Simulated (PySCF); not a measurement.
Gas-phase reaction: 3 TiCl2(OH)2 = 2 TiCl3OH + Ti(OH)4

Energies from PySCF (xtb for GFN2), thermal terms from the rigid-rotor harmonic-oscillator model, ideal gas at 1 bar. † marks an energy on the PBE0/def2-TZVP geometry and frequencies; other levels use their own. CCSD(T) freezes the core. 6-31G* has spherical d functions here. All species are closed-shell singlets. B3LYP is the form with VWN-RPA correlation. TiCl2(OH)2, TiCl3OH, Ti(OH)4: computed as isolated molecules; such fragments, hydroxides, amides, oligomers or adducts are transient or little studied in the gas. CCSD(T) isn't extrapolated to the basis-set limit. The harmonic model lacks anharmonicity and excited electronic states, which grow with temperature; levels with a mode under 35 cm⁻¹ are left out. Soft modes under 120 cm⁻¹ make the harmonic entropy rough for TiCl2(OH)2, TiCl3OH. Warning, large T1 diagnostic: Ti(OH)4, TiCl2(OH)2, TiCl3OH (CCSD(T)/def2-SVP†). Warning, point group unlike the PBE0 one: TiCl2(OH)2, TiCl3OH (GFN2-xTB, HF/6-31G*).

ΔH° and ΔS° at 298 K: B3LYP/def2-TZVP† 26 kJ, -7 J/K; CCSD(T)/def2-SVP† 33 kJ, -7 J/K; GFN2-xTB 73 kJ, 16 J/K; HF/6-31G* 55 kJ, 23 J/K.

Q: With the heat capacities included, give log10 K (1 bar) at 600, 1600, 1800, 2000, 2500 K from B3LYP/def2-TZVP†, CCSD(T)/def2-SVP†, GFN2-xTB, HF/6-31G*.

A: 
| T (K) | B3LYP/def2-TZVP† | CCSD(T)/def2-SVP† | GFN2-xTB | HF/6-31G* |
|---|---|---|---|---|
| 600 | -2.7 | -3.3 | -5.5 | -3.6 |
| 1600 | -1.2 | -1.5 | -1.4 | -0.6 |
| 1800 | -1.1 | -1.4 | -1.1 | -0.4 |
| 2000 | -1.1 | -1.3 | -0.9 | -0.2 |
| 2500 | -0.9 | -1.1 | -0.5 | 0.1 |
